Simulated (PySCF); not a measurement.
Level of theory: B3LYP-D3(BJ)/def2-TZVP // PBE0-D4/def2-TZVP in PySCF 2.14.0. All species are isolated molecules in the gas phase. One relaxed conformer stands for a flexible species; it need not be the lowest. B3LYP has the VWN-RPA correlation part, as in Gaussian. Delta-SCF ions had no search for a lower state. 

Reference species (SMILES): `NC(O)=C=O` (neutral, multiplicity 1).

* **vertical ionisation energy (Delta-SCF)**: 8.60 eV
* **LUMO**: -1.29 eV

Changed species: `O=CNC=O` (O–C–N–C torsion 0°, C–N–C–O torsion 0°).

Give the shifts of the vertical ionisation energy (Delta-SCF) and LUMO.

the vertical ionisation energy (Delta-SCF) increases by 1.36 eV, to 9.96 eV; the LUMO drops by 0.27 eV, to -1.56 eV.
